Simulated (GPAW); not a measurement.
**Geometry or basis: what sets the conductance of a C8 chain between two Na chains**

Aim: the conductance of a C8 chain between two Na chains after relaxation, and whether geometry, basis or functional moves it most.

Calculated with GPAW 26.7.0; GPAW LCAO, PAW setups; relaxation of the junction within the symmetry of its start, lead ends held, in the first sound run; inputs show where later runs differ.

## 1. The starting structure

The cell holds 22 atoms: 14 Na and 8 C. Cell: a = 9.000 Å, b = 9.000 Å, c = 56.128 Å, α = 90.0°, β = 90.0°, γ = 90.0°. Regions: left lead, 7 atoms (7 Na); channel, 8 atoms (8 C); right lead, 7 atoms (7 Na). Vacuum lies along a and b. The structure is stacked along c, and the current runs across the ab planes.

## 2. Relaxation

Transmission follows bond lengths closely, so the atoms between the held lead ends are relaxed first, within whatever symmetry the start has.

run.py

```python
import json
from ase import Atoms
from ase.constraints import FixAtoms
from ase.optimize import BFGS
from gpaw import GPAW, FermiDirac

device = Atoms(
    ['Na', 'Na', 'Na', 'Na', 'Na', 'Na', 'Na', 'C', 'C', 'C', 'C', 'C', 'C', 'C', 'C', 'Na', 'Na', 'Na', 'Na', 'Na', 'Na', 'Na'],
    positions=[
        [4.50000, 4.50000, 1.65000],
        [4.50000, 4.50000, 4.95000],
        [4.50000, 4.50000, 8.25000],
        [4.50000, 4.50000, 11.55000],
        [4.50000, 4.50000, 14.85000],
        [4.50000, 4.50000, 18.15000],
        [4.50000, 4.50000, 21.45000],
        [4.50000, 4.50000, 23.59420],
        [4.50000, 4.50000, 24.82420],
        [4.50000, 4.50000, 26.16420],
        [4.50000, 4.50000, 27.39420],
        [4.50000, 4.50000, 28.73420],
        [4.50000, 4.50000, 29.96420],
        [4.50000, 4.50000, 31.30420],
        [4.50000, 4.50000, 32.53420],
        [4.50000, 4.50000, 34.67840],
        [4.50000, 4.50000, 37.97840],
        [4.50000, 4.50000, 41.27840],
        [4.50000, 4.50000, 44.57840],
        [4.50000, 4.50000, 47.87840],
        [4.50000, 4.50000, 51.17840],
        [4.50000, 4.50000, 54.47840]],
    cell=[[9.0, 0.0, 0.0], [0.0, 9.0, 0.0], [0.0, 0.0, 56.1284]],
    pbc=True)

device.set_constraint(FixAtoms([0, 1, 2, 3, 4, 5, 16, 17, 18, 19, 20, 21]))
device.calc = GPAW(mode='lcao', basis='dzp', xc='PBE', h=0.18,
                   kpts={'size': (1, 1, 2), 'gamma': True},
                   symmetry={'tolerance': 1e-3, 'extra_ids': [1, 1, 1, 1, 1, 1, 0, 0, 0, 0, 0, 0, 0, 0, 0, 0, 1, 1, 1, 1, 1, 1]},
                   occupations=FermiDirac(0.1), maxiter=250,
                   mixer=dict(beta=0.1, nmaxold=8, weight=100.0),
                   convergence=dict(density=0.0001), txt='relax.txt')
path = []
opt = BFGS(device, maxstep=0.15)
opt.attach(lambda: path.append((device.get_potential_energy(), device.positions.tolist(), device.get_forces().tolist())))
relaxed = bool(opt.run(fmax=0.05, steps=50))
json.dump(dict(relaxed=relaxed, path=path, positions=device.positions.tolist(), moments=device.get_magnetic_moments().tolist(),
               forces=device.get_forces(apply_constraint=False).tolist()), open('result.json', 'w'))
```

The run is started by

```console
$ OMP_NUM_THREADS=1 OPENBLAS_NUM_THREADS=1 python run.py
```

The log of the run:

```text
Step          Energy          fmax
BFGS:    0      -71.151147        2.504875
BFGS:    1      -70.938367        4.916670
BFGS:    2      -71.273937        0.789656
BFGS:    3      -71.287531        1.014070
BFGS:    4      -71.320574        0.727236
BFGS:    5      -71.374837        0.739840
BFGS:    6      -71.402430        0.460916
BFGS:    7      -71.405064        0.099230
BFGS:    8      -71.405353        0.027514
```

Wall time 18 min (1 thread of Arm Neoverse V1, shared host); peak memory 2.5 GiB.

The steps of the relaxation:

```csv
step,energy less that of the first step (eV),largest force (eV/Å)
1,0.0000,2.5049
2,0.2213,4.9167
3,-0.1192,0.7897
4,-0.1325,1.0141
5,-0.1652,0.7272
6,-0.2179,0.7398
7,-0.2437,0.4609
8,-0.2460,0.0992
9,-0.2462,0.0275
```

The atoms that moved most (Å):

```csv
atom,dx,dy,dz,length
Na7,0.000,0.000,-0.162,0.162
Na16,0.000,0.000,0.162,0.162
C15,0.000,0.000,0.073,0.073
C8,0.000,0.000,-0.073,0.073
C14,0.000,0.000,0.033,0.033
C9,0.000,0.000,-0.033,0.033
C13,0.000,0.000,0.026,0.026
C10,0.000,0.000,-0.026,0.026
```

The relaxation lowered the energy of the cell by 0.246 eV (energies extrapolated to zero smearing; the optimiser's log prints free energies). The largest force left on a free atom is 0.028 eV/Å.

## 3. Double-zeta polarised basis

Localised orbitals split the wire into layers that couple to their neighbours alone, which is what the Green's function method needs; double zeta with polarisation is the usual level for numbers.

This step: GPAW LCAO, PAW setups; Landauer transmission from Green's functions with principal layers (ASE), zero bias (GPAW 26.7.0).

run.py

```python
import json
import numpy as np
from ase import Atoms
from ase.transport.calculators import TransportCalculator
from gpaw import GPAW, FermiDirac
from gpaw.lcao.tools import get_lcao_hamiltonian
from scipy.linalg import eigh

# The junction with lead layers at both ends, along the third cell vector
device = Atoms(
    ['Na', 'Na', 'Na', 'Na', 'Na', 'Na', 'Na', 'C', 'C', 'C', 'C', 'C', 'C', 'C', 'C', 'Na', 'Na', 'Na', 'Na', 'Na', 'Na', 'Na'],
    positions=[
        [4.50000, 4.50000, 1.65000],
        [4.50000, 4.50000, 4.95000],
        [4.50000, 4.50000, 8.25000],
        [4.50000, 4.50000, 11.55000],
        [4.50000, 4.50000, 14.85000],
        [4.50000, 4.50000, 18.15000],
        [4.50000, 4.50000, 21.28821],
        [4.50000, 4.50000, 23.52140],
        [4.50000, 4.50000, 24.79112],
        [4.50000, 4.50000, 26.13818],
        [4.50000, 4.50000, 27.39815],
        [4.50000, 4.50000, 28.73025],
        [4.50000, 4.50000, 29.99022],
        [4.50000, 4.50000, 31.33728],
        [4.50000, 4.50000, 32.60700],
        [4.50000, 4.50000, 34.84019],
        [4.50000, 4.50000, 37.97840],
        [4.50000, 4.50000, 41.27840],
        [4.50000, 4.50000, 44.57840],
        [4.50000, 4.50000, 47.87840],
        [4.50000, 4.50000, 51.17840],
        [4.50000, 4.50000, 54.47840]],
    cell=[[9.0, 0.0, 0.0], [0.0, 9.0, 0.0], [0.0, 0.0, 56.1284]],
    pbc=True)

# One principal layer of the lead: the first 4 atoms of the device
lead = Atoms(
    ['Na', 'Na', 'Na', 'Na'],
    positions=[
        [4.50000, 4.50000, 1.65000],
        [4.50000, 4.50000, 4.95000],
        [4.50000, 4.50000, 8.25000],
        [4.50000, 4.50000, 11.55000]],
    cell=[[9.0, 0.0, 0.0], [0.0, 9.0, 0.0], [0.0, 0.0, 13.2]],
    pbc=True)

settings = dict(mode='lcao', basis='dzp', xc='PBE', h=0.2,
                occupations=FermiDirac(0.1), maxiter=250,
                mixer=dict(beta=0.1, nmaxold=8, weight=100.0),
                convergence=dict(density=0.0001))
energies = np.arange(-2, 2 + 1e-9, 0.025)
eta = 0.0001
n1, n2 = 1, 1
# k and -k transmit alike, so half of the mesh across the current serves
mesh = [(i, j) for i in range(n1) for j in range(n2) if (i, j) <= (-i % n1, -j % n2)]
weights = np.array([1 if (i, j) == (-i % n1, -j % n2) else 2 for i, j in mesh]) / (n1 * n2)


def ground_state(atoms, size, txt):
    atoms.calc = GPAW(kpts={'size': size, 'gamma': True}, symmetry={'tolerance': 1e-3}, txt=txt, **settings)
    atoms.get_potential_energy()
    return atoms.calc.get_fermi_level()


def blocks(atoms, fermi, points, nz, cells):
    """H - E_F S and S between cell 0 and the cells above it, at each point across the current."""
    kz = np.arange(nz) / nz
    calc = atoms.calc.fixed_density(kpts=[(*k, z) for k in points for z in kz], symmetry='off', txt=None)
    H, S = get_lcao_hamiltonian(calc)
    H = (H - fermi * S).reshape(len(H), len(points), nz, *S.shape[1:])
    S = S.reshape(H.shape[1:])
    phases = [np.exp(-2j * np.pi * kz * R) / nz for R in cells]
    return [(np.einsum('skzij,z->ksij', H, p), np.einsum('kzij,z->kij', S, p)) for p in phases]


def pair(a, b):
    return np.block([[a, b], [b.T.conj(), a]])


def count_channels(h, s, cells, nk=240):
    """Half the number of times that the lead's bands cross each energy, unfolded to its shortest repeat."""
    b = len(h) // cells
    bands = []
    for k in (np.arange(nk + 1) + 0.5) / nk:
        hk, sk = h[:b, :b].copy(), s[:b, :b].copy()
        for R in range(1, cells):
            phase, block = np.exp(2j * np.pi * k * R), slice(R * b, (R + 1) * b)
            hk += h[:b, block] * phase + (h[:b, block] * phase).T.conj()
            sk += s[:b, block] * phase + (s[:b, block] * phase).T.conj()
        w, u = eigh(sk)
        x = u[:, w > 1e-5] / w[w > 1e-5]**0.5  # drop near-dependent combinations
        bands.append(np.r_[eigh(x.T.conj() @ hk @ x, eigvals_only=True), [1e9] * (w <= 1e-5).sum()])
    below = np.array(bands)[:, :, None] < energies
    return (below[1:] != below[:-1]).sum((0, 1)) / 2


fermi_lead = ground_state(lead, (1, 1, 9), 'lead.txt')
fermi_device = ground_state(device, (1, 1, 2), 'device.txt')
T, channels, eigen, tail, misfit, shifts = [], [], [], 0.0, 0.0, []
for first in range(0, len(mesh), 229):
    points = [(i / n1, j / n2) for i, j in mesh[first:first + 229]]
    (H0k, S0k), (H1k, S1k), (H2k, _) = blocks(lead, fermi_lead, points, 5, range(3))
    [(Hk, Sk)] = blocks(device, fermi_device, points, 2, [0])
    tail = max(tail, abs(H2k).max())
    for H0, S0, H1, S1, H, S in zip(H0k, S0k, H1k, S1k, Hk, Sk):
        n = len(S0)
        # Shift the lead onto the potential of the device's first layer
        shift = ((H[:, 0, 0] - H0[:, 0, 0]) / S0[0, 0]).real.mean()
        shifts.append(shift)
        misfit = max(misfit, abs(H[:, :n, :n] - H0 - shift * S0).max())
        Tk, Ck, Ek = [], [], []
        for s in range(len(H)):
            t = s % len(H0)  # a lead without moments serves both spins
            h1, s1 = pair(H0[t] + shift * S0, H1[t] + shift * S1), pair(S0, S1)
            leads = dict(h1=h1, s1=s1, energies=energies, eta=eta, eta1=eta, eta2=eta)
            calc = TransportCalculator(h=H[s], s=S, eigenchannels=3, **leads)
            Tk.append(calc.get_transmission())
            Ek.append(np.sort(calc.eigenchannels_ne, axis=0)[::-1])
            Ck.append(count_channels(h1, s1, 8))
        T.append(Tk)
        channels.append(Ck)
        eigen.append(Ek)
T, channels = np.array(T), np.array(channels)
mean, open_channels = np.einsum('kse,k->se', T, weights), np.einsum('kse,k->se', channels, weights)

print(f'basis functions: device {len(S)}, principal layer {n}')
print(f'Fermi level: lead {fermi_lead:.4f} eV, device {fermi_device:.4f} eV; lead shifted by {np.mean(shifts):.4f} eV')
print(f'largest coupling past the next layer {tail:.2e} eV, largest misfit of the first layer {misfit:.3f} eV')
print('  E-E_F (eV)   ' + 'T (one spin)  channels')
for e, t, c in zip(energies, mean.T, open_channels.T):
    print(f'{e:10.3f}  ', *[f'{x:11.4e}' for x in t], *[f'{x:9.4f}' for x in c])

kT = 8.617333e-5 * 300
fine = np.linspace(energies[0], energies[-1], 4001)
both = np.exp(np.interp(fine, energies, np.log(np.maximum(mean.sum(0) * 2 / len(mean), 1e-30))))
fermi = lambda mu: 1 / (1 + np.exp(np.clip((fine - mu) / kT, -200, 200)))
slope = fermi(0) * (1 - fermi(0)) / kT
G = np.trapezoid(both * slope, fine) / 2
seebeck = -np.trapezoid(both * slope * fine, fine) / (2 * G * 300) * 1e6
print(f'conductance at 300 K: {G:.5g} G0 a cell; thermopower {seebeck:.4g} uV/K')
bias = [0.1, 0.2, 0.5, 1.0, 1.5, 2.0]
current = [38.74 * np.trapezoid(both * (fermi(V / 2) - fermi(-V / 2)), fine) for V in bias]
for V, I in zip(bias, current):
    print(f'current from the zero-bias T(E) at {V} V: {I:.5g} uA')
zero = abs(energies).argmin()
json.dump(dict(energies=energies.tolist(), T=mean.tolist(), channels=open_channels.tolist(), G=G, seebeck=seebeck,
               bias=bias, current=current, tail=tail, misfit=misfit, shift=np.mean(shifts), n_device=len(S), n_lead=n,
               fermi=[fermi_lead, fermi_device], energy=device.get_potential_energy(),
               moments=device.get_magnetic_moments().tolist(), mesh=mesh, weights=weights.tolist(),
               T_k=T[:, :, zero].tolist(), eigen=np.array(eigen[0]).tolist()), open('result.json', 'w'))
```

The log of the run:

```text
basis functions: device 342, principal layer 68
Fermi level: lead -2.4844 eV, device -2.9202 eV; lead shifted by 0.0001 eV
largest coupling past the next layer 4.16e-12 eV, largest misfit of the first layer 0.065 eV
  E-E_F (eV)   T (one spin)  channels
    -2.000    2.0388e-15    0.0000
    -1.975    2.0272e-15    0.0000
    -1.950    2.0231e-15    0.0000
    -1.925    2.0288e-15    0.0000
    -1.900    2.0488e-15    0.0000
    -1.875    2.0916e-15    0.0000
    -1.850    2.1736e-15    0.0000
    -1.825    2.3313e-15    0.0000
    -1.800    2.6575e-15    0.0000
    -1.775    3.4510e-15    0.0000
    -1.750    6.1605e-15    0.0000
    -1.725    3.0653e-14    0.0000
    -1.700    9.8411e-14    0.0000
    -1.675    8.3080e-15    0.0000
    -1.650    3.8543e-15    0.0000
    -1.625    2.7216e-15    0.0000
[...]
1.825    1.1701e-04    3.0000
     1.850    2.3496e-04    3.0000
     1.875    4.2891e-04    3.0000
     1.900    7.3935e-04    3.0000
     1.925    1.2229e-03    3.0000
     1.950    1.9577e-03    3.0000
     1.975    3.0526e-03    3.0000
     2.000    4.6626e-03    3.0000
conductance at 300 K: 1.4837e-07 G0 a cell; thermopower 8.484 uV/K
current from the zero-bias T(E) at 0.1 V: 1.1472e-06 uA
current from the zero-bias T(E) at 0.2 V: 2.2805e-06 uA
current from the zero-bias T(E) at 0.5 V: 5.4693e-06 uA
current from the zero-bias T(E) at 1.0 V: 9.7811e-06 uA
current from the zero-bias T(E) at 1.5 V: 1.2994e-05 uA
current from the zero-bias T(E) at 2.0 V: 1.5161e-05 uA
```

Run time: 2.6 min. Hardware: 1 thread; peak memory 1.8 GiB.

This step gave:

```yaml
conductance: 1.48e-7 G₀
thermopower: 8.484 μV/K
largest_coupling_past_the_next_principal_layer: 4.16e-12 eV
largest_misfit_of_the_first_principal_layer: 0.06523 eV
shift_that_aligns_the_lead: 9.43e-5 eV
basis_functions_of_the_junction: 342
basis_functions_of_a_principal_layer: 68
transmission_at_the_fermi_level_one_spin: 1.49e-7
open_channels_of_the_lead_at_the_fermi_level_one_spin: 1
```

One spin. Transmission, zone mean against energy, zero at the Fermi level:

```csv
energy (eV),"transmission, zone mean"
-2.000,0
-1.800,0
-1.600,0
-1.400,0
-1.200,0
-1.000,0
-0.800,8.8e-8
-0.600,8.5e-8
-0.400,1.3e-7
-0.200,1.6e-7
0.000,1.5e-7
0.200,1.1e-7
0.400,8.9e-8
0.600,8.4e-8
0.800,8.5e-8
1.000,8.8e-8
1.200,9.4e-8
1.400,1.0e-7
1.600,1.1e-7
1.800,4.7e-5
2.000,0.00466
```

Crossings of the lead's bands, unfolded to its shortest repeat. Table of open channels, zone mean by energy, zero at the Fermi level:

energy (eV), open channels, zone mean and a bar:
```
   -0.900       0.00 
   -0.800       1.00 ##########
   -0.700       1.00 ##########
   -0.600       1.00 ##########
   -0.500       1.00 ##########
   -0.400       1.00 ##########
   -0.300       1.00 ##########
   -0.200       1.00 ##########
   -0.100       1.00 ##########
    0.000       1.00 ##########
    0.100       1.00 ##########
    0.200       1.00 ##########
    0.300       1.00 ##########
    0.400       1.00 ##########
    0.500       1.00 ##########
    0.600       1.00 ##########
    0.700       1.00 ##########
    0.800       1.00 ##########
    0.900       1.00 ##########
    1.000       1.00 ##########
    1.100       1.00 ##########
    1.200       1.00 ##########
    1.300       1.00 ##########
    1.400       1.00 ##########
    1.500       1.00 ##########
    1.600       1.00 ##########
    1.700       1.00 ##########
    1.800       3.00 ##############################
    1.900       3.00 ##############################
    2.000       3.00 ##############################
```

Not self-consistent under bias; the bias window is split evenly. Current through one cell, from the zero-bias transmission against bias:

```csv
bias (V),"current through one cell, from the zero-bias transmission (pA)"
0.100,1.15
0.200,2.28
0.500,5.47
1.000,9.78
1.500,13.0
2.000,15.2
```

The transmission of the three most open eigenchannels by energy, zero at the Fermi level:

```csv
energy (eV),channel 1,channel 2,channel 3
1.700,1.1e-7,0,0
1.800,2.3e-5,2.3e-5,1.1e-7
1.900,3.7e-4,3.7e-4,1.1e-7
2.000,0.00233,0.00233,9.7e-8
```

Couplings past the next layer reach 4.2e-12 eV, small enough to drop; the matrix elements of the cell's first layer differ from the bulk lead's by up to 0.065 eV. That layer keeps its own values in the calculation, and only beyond it is the lead taken as perfect. The Fermi levels of lead and junction count from different zeros of potential, one for each periodic cell; with both set to zero, the small remaining shift is what aligns them. By hand: G = 1.48e-7 × 77.48 μS = 1.1e-5 μS, a resistance of 8.7e7 kΩ; at 0.1 V a linear junction would pass 1.1e-6 μA, and the integral over the bias window gives 1.1e-6 μA. Mott's formula, S = -(π²/3)(k_B²T/e) d ln T/dE, has the prefactor 7.33 μV/K·eV at 300 K; T = 1.54e-7 at -0.025 eV and 1.44e-7 at 0.025 eV give a slope of -1.26 per eV and S = 9.23 μV/K, beside 8.48 μV/K from the thermal integral, which interpolates the same grid.

## 4. GPAW, szp: basis = "szp(dzp)"

The second zeta is dropped, the polarisation orbitals stay.

run.py, as its differences from that of step 3:

```diff
@@ -48,3 +48,3 @@
 
-settings = dict(mode='lcao', basis='dzp', xc='PBE', h=0.2,
+settings = dict(mode='lcao', basis='szp(dzp)', xc='PBE', h=0.2,
                 occupations=FermiDirac(0.1), maxiter=250,
```

The log of the run:

```text
basis functions: device 212, principal layer 40
Fermi level: lead -2.5061 eV, device -3.2283 eV; lead shifted by 0.0008 eV
largest coupling past the next layer 4.06e-12 eV, largest misfit of the first layer 0.039 eV
  E-E_F (eV)   T (one spin)  channels
    -2.000    2.6592e-19    0.0000
    -1.975    2.4901e-19    0.0000
    -1.950    2.3495e-19    0.0000
    -1.925    2.2324e-19    0.0000
    -1.900    2.1350e-19    0.0000
    -1.875    2.0540e-19    0.0000
    -1.850    1.9872e-19    0.0000
    -1.825    1.9326e-19    0.0000
    -1.800    1.8889e-19    0.0000
    -1.775    1.8556e-19    0.0000
    -1.750    1.8334e-19    0.0000
    -1.725    1.8294e-19    0.0000
    -1.700    1.8947e-19    0.0000
    -1.675    5.4205e-19    0.0000
    -1.650    2.0987e-19    0.0000
    -1.625    1.8363e-19    0.0000
[...]
1.825    1.5185e-05    3.0000
     1.850    3.4351e-05    3.0000
     1.875    6.8396e-05    3.0000
     1.900    1.2630e-04    3.0000
     1.925    2.2200e-04    3.0000
     1.950    3.7737e-04    3.0000
     1.975    6.2731e-04    3.0000
     2.000    1.0289e-03    3.0000
conductance at 300 K: 3.19e-09 G0 a cell; thermopower 9.283 uV/K
current from the zero-bias T(E) at 0.1 V: 2.4654e-08 uA
current from the zero-bias T(E) at 0.2 V: 4.8939e-08 uA
current from the zero-bias T(E) at 0.5 V: 1.161e-07 uA
current from the zero-bias T(E) at 1.0 V: 1.9927e-07 uA
current from the zero-bias T(E) at 1.5 V: 2.4758e-07 uA
current from the zero-bias T(E) at 2.0 V: 2.7976e-07 uA
```

Run time: 1.8 min. Hardware: 1 thread; peak memory 1.8 GiB.

Numbers from this step:

- conductance: 3.19e-9 G₀
- thermopower: 9.283 μV/K
- largest coupling past the next principal layer: 4.06e-12 eV
- largest misfit of the first principal layer: 0.03924 eV
- shift that aligns the lead: 8.42e-4 eV
- basis functions of the junction: 212
- basis functions of a principal layer: 40
- transmission at the Fermi level (one spin): 3.21e-9

One spin. Table of transmission, zone mean by energy, zero at the Fermi level:

```csv
energy (eV),"transmission, zone mean"
-2.000,0
-1.900,0
-1.800,0
-1.700,0
-1.600,0
-1.500,0
-1.400,0
-1.300,0
-1.200,0
-1.100,0
-1.000,0
-0.900,0
-0.800,2.1e-11
-0.700,3.8e-10
-0.600,9.8e-10
-0.500,1.7e-9
-0.400,2.3e-9
-0.300,2.9e-9
-0.200,3.4e-9
-0.100,3.5e-9
0.000,3.2e-9
0.100,2.7e-9
0.200,2.3e-9
0.300,2.0e-9
0.400,1.8e-9
0.500,1.7e-9
0.600,1.6e-9
0.700,1.6e-9
0.800,1.6e-9
0.900,1.6e-9
1.000,1.7e-9
1.100,1.7e-9
1.200,1.8e-9
1.300,1.9e-9
1.400,2.1e-9
1.500,2.3e-9
1.600,2.5e-9
1.700,2.8e-9
1.800,5.1e-6
1.900,1.3e-4
2.000,0.00103
```

Crossings of the lead's bands, unfolded to its shortest repeat. The open channels, zone mean by energy, zero at the Fermi level:

energy (eV), open channels, zone mean and a bar:
```
   -0.900       0.00 
   -0.800       1.00 ##########
   -0.700       1.00 ##########
   -0.600       1.00 ##########
   -0.500       1.00 ##########
   -0.400       1.00 ##########
   -0.300       1.00 ##########
   -0.200       1.00 ##########
   -0.100       1.00 ##########
    0.000       1.00 ##########
    0.100       1.00 ##########
    0.200       1.00 ##########
    0.300       1.00 ##########
    0.400       1.00 ##########
    0.500       1.00 ##########
    0.600       1.00 ##########
    0.700       1.00 ##########
    0.800       1.00 ##########
    0.900       1.00 ##########
    1.000       1.00 ##########
    1.100       1.00 ##########
    1.200       1.00 ##########
    1.300       1.00 ##########
    1.400       1.00 ##########
    1.500       1.00 ##########
    1.600       1.00 ##########
    1.700       1.00 ##########
    1.800       3.00 ##############################
    1.900       3.00 ##############################
    2.000       3.00 ##############################
```

Not self-consistent under bias; the bias window is split evenly. Current through one cell, from the zero-bias transmission against bias:

```csv
bias (V),"current through one cell, from the zero-bias transmission (fA)"
0.100,24.7
0.200,48.9
0.500,116
1.000,199
1.500,248
2.000,280
```

Table of transmission of the three most open eigenchannels by energy, zero at the Fermi level:

```csv
energy (eV),channel 1,channel 2,channel 3
1.700,2.8e-9,0,0
1.800,2.5e-6,2.5e-6,3.2e-9
1.900,6.3e-5,6.3e-5,3.5e-9
2.000,5.1e-4,5.1e-4,3.9e-9
```

The conductance, 3.2e-9 G₀, lies a factor of 47 below that of the dzp run.

[end of part 1 of 2]

[Logs are printed without paths, hosts, clocks, repeated set-up lines and the standing remarks that a program may print on its own settings, such as how far it seeks lower states.]

[Hosts, paths, dates, database ids (printed as entryN), source tags and the programs' standing remarks are cut or masked in the printed files.]
